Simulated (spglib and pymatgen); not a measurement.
# Ce3ZrSb5: one structure

The cell below is in an arbitrary setting: basis, origin, orientation and order of atoms are not standard.

```xyz
18
Lattice="-7.9429 -1.2286 5.1421 -10.9081 3.1722 1.6133 -6.4575 -6.4954 -2.6742" Properties=species:S:1:pos:R:3 pbc="T T T"
Ce   -16.1308     0.9308     3.7461
Ce   -20.6785    -1.0468     5.1012
Ce    -9.7561    -0.5129     2.3435
Ce   -18.2667    -2.7849     0.9070
Ce   -10.6825    -4.0415    -1.2787
Ce   -14.3038    -2.4905     3.6986
Sb   -17.6174    -2.0672     4.1337
Sb   -12.0442    -2.8144     1.3959
Sb   -12.8173     0.5074     3.3110
Sb   -21.0812    -3.2203     2.7291
Sb    -8.1919    -3.0390     0.7560
Sb   -15.8109    -4.8348     2.0414
Sb    -3.3918    -0.4644    -0.0667
Sb   -18.3904     1.2547     6.0488
Sb    -6.8873     0.6043     1.3261
Sb   -15.6045    -0.9354     0.9765
Zr   -12.9920    -5.6136     1.5786
Zr   -14.4746    -3.4132    -0.1858
```

Question: Determine the space group and list the independent atoms.

Answer: Hexagonal, point group 6/mmm, Pearson symbol hP18; the primitive cell holds 18 atoms. Sites, in one of the equivalent choices of origin:

Space group P6₃/mcm (No. 193); a = b = 9.541 Å, c = 6.373 Å, α = β = 90.00°, γ = 120.00°

```
atom  site  symmetry       x       y       z
----  ----  --------  ------  ------  ------
Ce      6g       m2m  0.3841  0.3841  0.2500
Zr      2b      -3.m  0.0000  0.0000  0.0000
Sb      6g       m2m  0.2616  0.2616  0.7500
Sb      4d       3.2  0.3333  0.6667  0.0000
```

Coordinates from mp-1213800 of the Materials Project (computed, not measured). By spglib and pymatgen, symprec 0.01 Å.
